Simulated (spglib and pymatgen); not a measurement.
Simulated powder pattern, Cu Kα, λ = 1.54184 Å (kinematic, ideal powder, no thermal factors, no anomalous dispersion; the 14 strongest lines at most, above 1 %, up to 2θ = 90°):

| 2θ (°) | I/Imax (%) |
|---|---|
| 9.51 | 54 |
| 9.77 | 100 |
| 11.98 | 37 |
| 15.14 | 40 |
| 19.37 | 50 |
| 23.74 | 81 |
| 27.12 | 82 |
| 27.72 | 70 |
| 30.00 | 66 |
| 31.45 | 49 |
| 36.45 | 81 |
| 37.94 | 44 |
| 46.85 | 49 |
| 48.93 | 62 |

Task: Pick the candidate that matches the pattern.
A) K3SbS4, I-43m (No. 217), a = b = c = 7.7559 Å, α = β = γ = 90.00°
B) CsIn5S8, C2/m (No. 12), a = 19.1970 Å, b = 3.8916 Å, c = 9.3713 Å, α = γ = 90.00°, β = 102.14°
C) K(Nb3S4)2, P-3 (No. 147), a = b = 9.7340 Å, c = 3.4128 Å, α = β = 90.00°, γ = 120.00°
D) KIn5S8, C2/m (No. 12), a = 19.0991 Å, b = 3.8784 Å, c = 9.3026 Å, α = γ = 90.00°, β = 103.21°

Result: D, KIn5S8, C2/m (No. 12), a = 19.0991 Å, b = 3.8784 Å, c = 9.3026 Å, α = γ = 90.00°, β = 103.21°

Other candidates: K(Nb3S4)2, DFT-relaxed, Materials Project mp-1223960; CsIn5S8, DFT-relaxed, Materials Project mp-22007; K3SbS4, DFT-relaxed, Materials Project mp-9911.

Structure: Materials Project mp-22199, relaxed with DFT. Analysis: spglib and pymatgen, 0.01 Å.
